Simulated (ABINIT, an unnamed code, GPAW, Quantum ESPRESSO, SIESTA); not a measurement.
# Code comparison for TaB₂Mo (P1, 4 atoms in the cell)

Self-consistent single point.

```
CELL_PARAMETERS angstrom
      3.12205     0.00000     0.00000
      0.00000     1.61160     4.28446
      0.00000    -1.61160     4.28446
ATOMIC_POSITIONS crystal
  Ta 0.97703 0.15645 0.12691
  B  0.51208 0.55067 0.55236
  B  0.01548 0.45260 0.42874
  Mo 0.49541 0.84029 0.89198
```

All programs got the same cell, k-point mesh and kind of occupations (in the unnamed code's words: kpoints.mp_grid.grid = 7 7 7; scf.occupations.method = fermi_dirac; scf.occupations.width = 0.0073 Ry); potentials, basis and cutoffs are each program's usual ones.

```
code                                                                                                                                 model  pressure (GPa)  largest force (eV/Å)       cutoff
----------------  ------------------------------------------------------------------------------------------------------------------------  --------------  --------------------  -----------
ABINIT                                                     LDA (PW92), norm-conserving pseudopotentials (PseudoDojo nc-sr-04 LDA standard)           -4.92                 2.884        40 Ha
SIESTA            LDA PW92, numerical atomic orbitals TZP, PseudoDojo LDA standard norm-conserving potentials (rewritten from UPF to PSML)           -4.74                 3.036  grid 350 Ry
Quantum ESPRESSO                                                                       LDA (PZ), GBRV 1.5 ultrasoft (LDA) pseudopotentials           -4.93                 2.886        40 Ry
GPAW                                                                         LDA (Perdew-Wang 92), GPAW PAW datasets LDA (gpaw-data 1.0.1)               –                 2.807       950 eV
unnamed                                                                                                LDA (PW92), PAW files made with PBE           -4.45                 2.862      default
```

Size of the force on each atom (eV/Å): Sizes of forces hide their directions.

| code | Ta1 | B2 | B3 | Mo4 |
|---|---|---|---|---|
| ABINIT | 2.122 | 1.104 | 1.061 | 2.884 |
| SIESTA | 2.199 | 1.219 | 1.121 | 3.036 |
| Quantum ESPRESSO | 2.178 | 1.097 | 1.060 | 2.886 |
| GPAW | 2.122 | 1.065 | 1.041 | 2.807 |
| unnamed code | 2.158 | 1.082 | 1.051 | 2.862 |

A dash marks a value that a program does not give, or that is left out as unsure.

The spread over the programs that give each value: pressure within 0.48 GPa; largest force within 0.229 eV/Å.

The starting cell comes from a database of computed structures (which also holds hypothetical and non-ambient phases and stackings), without a prior relaxation at this level. Its atoms were displaced at random from the sites of space group no. 38. On the unnamed code's run: Spin-orbit coupling is off. Spin polarisation is off. In the base run, with a pressure of about -4 GPa the cell is away from its equilibrium volume at this level. In the base run, forces exceed 1 eV/Å.

**Question.** Why do the programs differ, and what cannot be compared?

**Answer.** Differences of this kind can come from the potentials, where these differ, and from what each basis and cutoff leave unconverged. The zero of total energies and Fermi levels follows the potentials and each program's conventions, so they are not compared here. SIESTA uses small atom-centred bases, whose incompleteness enters pressures, forces and empty levels differently from a plane-wave cutoff. The unnamed code's pressure is given at a fixed set of plane waves, as the other plane-wave codes print theirs; with its correction for the finite basis it is -4.36 GPa. The unnamed code's smearing width was typed in Ry to four decimals, so it matches the others to a few per cent. The pressure of GPAW is left out: its cutoff lies under the one at which its stress was checked. The same LDA comes in different parametrisations, which differ slightly. In the force vectors, SIESTA (by 0.170) lies more than 0.08 eV/Å from the median of the plane-wave programs.

Left out of this page: FLEUR (not drawn, or without a comparable value).

The unnamed code is an electronic-structure program.

Keys are those of the unnamed code.
